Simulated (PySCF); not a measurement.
Gas-phase reaction: 2 GeCl2 + 3 GeH3F = 4 GeHCl + GeHF3 + 2 H2

Method: PySCF energies plus ideal-gas RRHO corrections (1 bar). † marks an energy on the PBE0/def2-TZVP geometry and frequencies; other levels use their own. CCSD(T) freezes the core. All species are closed-shell singlets. Ge: all electrons, no relativistic terms. GeHCl, GeHF3: computed as isolated molecules; such fragments, hydroxides, amides, oligomers or adducts are transient or little studied in the gas. CCSD(T) isn't extrapolated to the basis-set limit; its ΔH°(298 K) is 345.4 kJ in def2-SVP and 346.8 kJ in def2-TZVPP. The harmonic model lacks anharmonicity and excited electronic states, which grow with temperature; levels with a mode under 35 cm⁻¹ are left out.

| level | ΔE electronic, kJ | ΔH°(298 K), kJ | ΔS°(298 K), J/K | ΔG°(2000 K), kJ |
|---|---|---|---|---|
| CCSD(T)/def2-TZVPP† | 377 | 347 | 266 | -203 |
| PBE/def2-TZVP† | 358 | 328 | 266 | -222 |
| PBE0/def2-QZVP† | 384 | 354 | 266 | -196 |
| PBE0/def2-SVP† | 405 | 374 | 266 | -176 |
| PBE0/def2-TZVP | 383 | 352 | 266 | -198 |
| LDA/def2-TZVP† | 434 | 404 | 266 | -146 |
| ωB97M-V/def2-TZVP† | 359 | 329 | 266 | -221 |
ΔH° is lowest at PBE/def2-TZVP† and highest at LDA/def2-TZVP†. No reference value is set beside these.
